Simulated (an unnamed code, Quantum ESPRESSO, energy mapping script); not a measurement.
# VBr2O: energy mapping under PBE+U (3.52 eV), QE, GBRV, part 3 of 3

Aim: the exchange couplings of VBr2O from the energies of a few collinear orders, and the ordering temperature that they give.

PBE with U = 3.52 eV on V d, ortho-atomic projectors; plane waves, U on orthogonalised atomic orbitals unless named otherwise, collinear spin, no spin–orbit coupling.

So far. Step 6 (Run 4 (compensated +−; cell B, 8 atoms)): The run ends antiferromagnetic, 3.47 meV a magnetic atom above the parallel order of its cell, a difference that unlike orbital or electronic states can set, not exchange alone. Step 7 (Parallel start in cell C (8 atoms)): The run ends ferromagnetic. For each magnetic atom its energy differs from the parallel run of the first cell by -0.57 meV, an error that one common reference would have brought in.

### 8. Compensated +− start in cell C (8 atoms)

Level of this step: PBE with U = 3.52 eV on V d, ortho-atomic projectors, GBRV potentials (Quantum ESPRESSO).

This order reverses 2 of the 2 neighbours at 3.60 Å, 0 of the 2 neighbours at 3.67 Å and 4 of the 4 neighbours at 5.14 Å, counted for an average magnetic atom.

pw.in reads:

```
&control
  calculation = 'scf'
  prefix = 'pw'
  outdir = './tmp/'
  pseudo_dir = './pseudo/'
  verbosity = 'low'
/
&system
  ibrav = 0
  nat = 8
  ntyp = 4
  ecutwfc = 45
  ecutrho = 360
  nbnd = 46
  occupations = 'smearing'
  smearing = 'fd'
  degauss = 0.00367493
  nspin = 2
  starting_magnetization(1) = 0.1538
  starting_magnetization(2) = -0.1538
/
&electrons
  conv_thr = 2.0e-08
  electron_maxstep = 120
  mixing_beta = 0.3
  mixing_mode = 'plain'
/
ATOMIC_SPECIES
  V1 50.9415 V.upf
  V2 50.9415 V.upf
  Br 79.9040 Br.upf
  O 15.9990 O.upf
CELL_PARAMETERS angstrom
  0.00097096 3.66722019 0.00000000
  1.86656780 -1.80533924 -6.57120626
  -7.20786545 0.00000000 0.00000000
ATOMIC_POSITIONS crystal
  V1 0.00000000 0.00000000 0.50000000
  V2 0.00000000 0.00000000 0.00000000
  Br 0.36731617 0.73067338 0.93034798
  Br 0.36731617 0.73067338 0.43034798
  Br 0.63268383 0.26932662 0.06965202
  Br 0.63268383 0.26932662 0.56965202
  O 0.00000000 0.00000000 0.25000000
  O 0.00000000 0.00000000 0.75000000
K_POINTS automatic
  6 3 3 0 0 0
HUBBARD {ortho-atomic}
U V1-3d 3.52
U V2-3d 3.52
```

Command:

```console
> OMP_NUM_THREADS=1 mpirun -n 4 pw.x -nk 4 -in pw.in > pw.out
```

What it wrote:

```text
[banner, memory and clock lines left out]
Program PWSCF v.7.5 starts
[...]
unit-cell volume          =    1172.1558 (a.u.)^3
     number of atoms/cell      =            8
[...]
number of electrons       =        66.00
     number of Kohn-Sham states=           46
     kinetic-energy cutoff     =      45.0000  Ry
     charge density cutoff     =     360.0000  Ry
[...]
The total energy is F=E-TS. E is the sum of the following terms:
     one-electron contribution =    -345.70986669 Ry
     hartree contribution      =     194.26812336 Ry
     xc contribution           =    -158.16928926 Ry
     ewald contribution        =    -233.02903833 Ry
     Hubbard energy            =       0.43148095 Ry
     total magnetization       =    -0.00 Bohr mag/cell
     absolute magnetization    =     2.66 Bohr mag/cell
     convergence has been achieved in  15 iterations
[key lines of the parts left out:]
!    total energy              =    -542.20859086 Ry
the Fermi energy is     4.8867 ev
```

The run ends antiferromagnetic, 14.09 meV a magnetic atom above the parallel order of its cell, a difference that unlike orbital or electronic states can set, not exchange alone.

### 9. Parallel start in cell D (8 atoms)

The parallel order again, as the reference for this cell.

This run holds the same structure in another cell (a 3.667 → 3.604 Å, b 7.066 → 3.667 Å, c 7.208 → 13.143 Å, α 105.3 → 89.8°, β 90.0 → 89.4°, γ 104.8 → 90.0°).

pw.in reads:

```
&control
  calculation = 'scf'
  prefix = 'pw'
  outdir = './tmp/'
  pseudo_dir = './pseudo/'
  verbosity = 'low'
/
&system
  ibrav = 0
  nat = 8
  ntyp = 3
  ecutwfc = 45
  ecutrho = 360
  nbnd = 48
  occupations = 'smearing'
  smearing = 'fd'
  degauss = 0.00367493
  nspin = 2
  starting_magnetization(1) = 0.1538
/
&electrons
  conv_thr = 2.0e-08
  electron_maxstep = 120
  mixing_beta = 0.3
  mixing_mode = 'plain'
/
ATOMIC_SPECIES
  V 50.9415 V.upf
  Br 79.9040 Br.upf
  O 15.9990 O.upf
CELL_PARAMETERS angstrom
  -3.60393272 0.00000000 0.00000000
  -0.00097096 -3.66722019 0.00000000
  -0.13017384 -0.05654172 13.14241251
ATOMIC_POSITIONS crystal
  V 0.50000000 0.50000000 0.50000000
  V 0.00000000 0.00000000 0.00000000
  Br 0.49535927 0.99802052 0.63466331
  Br 0.99535927 0.49802052 0.13466331
  Br 0.00464073 0.50197948 0.86533669
  Br 0.50464073 0.00197948 0.36533669
  O 0.00000000 0.50000000 0.50000000
  O 0.50000000 0.00000000 0.00000000
K_POINTS automatic
  6 6 2 0 0 0
HUBBARD {ortho-atomic}
U V-3d 3.52
```

What it wrote:

```text
[banner, memory and clock lines left out]
Program PWSCF v.7.5 starts
[...]
unit-cell volume          =    1172.1558 (a.u.)^3
     number of atoms/cell      =            8
[...]
number of electrons       =        66.00
     number of Kohn-Sham states=           48
     kinetic-energy cutoff     =      45.0000  Ry
     charge density cutoff     =     360.0000  Ry
[...]
The total energy is F=E-TS. E is the sum of the following terms:
     one-electron contribution =    -345.78645494 Ry
     hartree contribution      =     194.35983614 Ry
     xc contribution           =    -158.18505698 Ry
     ewald contribution        =    -233.02903846 Ry
     Hubbard energy            =       0.43009437 Ry
     total magnetization       =     2.00 Bohr mag/cell
     absolute magnetization    =     3.38 Bohr mag/cell
     convergence has been achieved in  18 iterations
[key lines of the parts left out:]
!    total energy              =    -542.21071282 Ry
the Fermi energy is     4.6209 ev
```

The run ends ferromagnetic. For each magnetic atom its energy differs from the parallel run of the first cell by -0.61 meV, an error that one common reference would have brought in.

### 10. Order 8: compensated +−, cell D of 8 atoms

This order reverses 0 of the 2 neighbours at 3.60 Å, 0 of the 2 neighbours at 3.67 Å and 0 of the 4 neighbours at 5.14 Å, counted for an average magnetic atom.

pw.in, as its differences from that of step 9:

```diff
@@ -10,6 +10,6 @@
   nat = 8
-  ntyp = 3
+  ntyp = 4
   ecutwfc = 45
   ecutrho = 360
-  nbnd = 48
+  nbnd = 46
   occupations = 'smearing'
@@ -19,2 +19,3 @@
   starting_magnetization(1) = 0.1538
+  starting_magnetization(2) = -0.1538
 /
@@ -27,3 +28,4 @@
 ATOMIC_SPECIES
-  V 50.9415 V.upf
+  V1 50.9415 V.upf
+  V2 50.9415 V.upf
   Br 79.9040 Br.upf
@@ -35,4 +37,4 @@
 ATOMIC_POSITIONS crystal
-  V 0.50000000 0.50000000 0.50000000
-  V 0.00000000 0.00000000 0.00000000
+  V1 0.50000000 0.50000000 0.50000000
+  V2 0.00000000 0.00000000 0.00000000
   Br 0.49535927 0.99802052 0.63466331
@@ -46,2 +48,3 @@
 HUBBARD {ortho-atomic}
-U V-3d 3.52
+U V1-3d 3.52
+U V2-3d 3.52
```

What it wrote:

```text
[banner, memory and clock lines left out]
Program PWSCF v.7.5 starts
[...]
unit-cell volume          =    1172.1558 (a.u.)^3
     number of atoms/cell      =            8
[...]
number of electrons       =        66.00
     number of Kohn-Sham states=           46
     kinetic-energy cutoff     =      45.0000  Ry
     charge density cutoff     =     360.0000  Ry
[...]
The total energy is F=E-TS. E is the sum of the following terms:
     one-electron contribution =    -345.78846631 Ry
     hartree contribution      =     194.36201413 Ry
     xc contribution           =    -158.18519166 Ry
     ewald contribution        =    -233.02903846 Ry
     Hubbard energy            =       0.43006967 Ry
     total magnetization       =    -0.00 Bohr mag/cell
     absolute magnetization    =     3.37 Bohr mag/cell
     convergence has been achieved in  18 iterations
[key lines of the parts left out:]
!    total energy              =    -542.21070445 Ry
the Fermi energy is     4.6195 ev
```

The run ends antiferromagnetic, 0.05 meV a magnetic atom above the parallel order of its cell, a difference that unlike orbital or electronic states can set, not exchange alone.

### 11. From energies to couplings

Each energy difference is a sum of couplings weighted by the pairs that the order reverses. A few near shells are fitted to the differences by least squares. Energies are those extrapolated to zero occupation width, not the free energies F.

Energies from the parallel order of the same cell:

```csv
order,atoms,energy (meV a magnetic atom),moments (μB),moments kept as typed,"opposed neighbours at 3.60, 3.67, 5.14 Å"
parallel in cell A,8,0.00,0.91,yes,"0, 0, 0"
compensated +− in cell A,8,15.42,0.84,yes,"2, 2, 0"
parallel in cell B,8,0.00,0.92,yes,"0, 0, 0"
compensated +− in cell B,8,3.47,0.90,yes,"0, 2, 4"
parallel in cell C,8,0.00,0.92,yes,"0, 0, 0"
compensated +− in cell C,8,14.09,0.85,yes,"2, 0, 4"
parallel in cell D,8,0.00,0.92,yes,"0, 0, 0"
compensated +− in cell D,8,0.05,0.92,yes,"0, 0, 0"
```

The Heisenberg fit (each pair counts twice, positive J is ferromagnetic):

```csv
pair,distance (Å),neighbours,J (meV)
V–V,3.60,2,3.26
V–V,3.67,2,0.600
V–V,5.14,4,0.133
```

### 12. Results

```
couplings : not to be trusted
```

In words: The warning signs here (open shells started apart) can come from unlike orbital states, and these open shells were not started from one set of occupation matrices, so the fitted couplings are not taken as the crystal's.

9 further runs of the session are left out of this account and of its counts and ranges: runs hit by known faults of a program or its files, repeats, responses too ill-conditioned to give a U, cells squeezed past sense, harmless faults, or fits whose shells could not be counted again from the structure.

[Logs and program files are shortened in this print: banners, set-up blocks, solver, clock and traceback lines can be left out without a mark of their own.]

[Logs are printed without paths, hosts, clocks, repeated set-up lines and the standing remarks that a program may print on its own settings, such as how far it seeks lower states.]

[Hosts, paths, dates, database ids (printed as entryN), source tags and the programs' standing remarks are cut or masked in the printed files.]

[Where a cell is said to come from a database of computed structures, the database is the Materials Project.]
